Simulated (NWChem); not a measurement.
```tsv
	SMILES	formula	geometry optimised at
A	[Si](CN)(F)(F)N	CH6F2N2Si	B3LYP/6-31G* (spherical d)
B	N[Si](F)(F)NC	CH6F2N2Si	B3LYP/6-31G* (spherical d)
C	C#C[Si@](C)(F)Cl	C3H4ClFSi	B3LYP/6-31G* (spherical d)
D	N[Si](N)(F)CF	CH6F2N2Si	B3LYP/6-31G* (spherical d)
```

### Question
Rank by solvation free energy in water, lowest first, as NWChem gives it at B3LYP/6-31G* with SMD on gas-phase geometries. Flexible species stand in one conformer each, which need not be the lowest.

### Answer
A (-6.2 kcal/mol), D (-4.1 kcal/mol), B (-3.3 kcal/mol), C (0.0 kcal/mol)
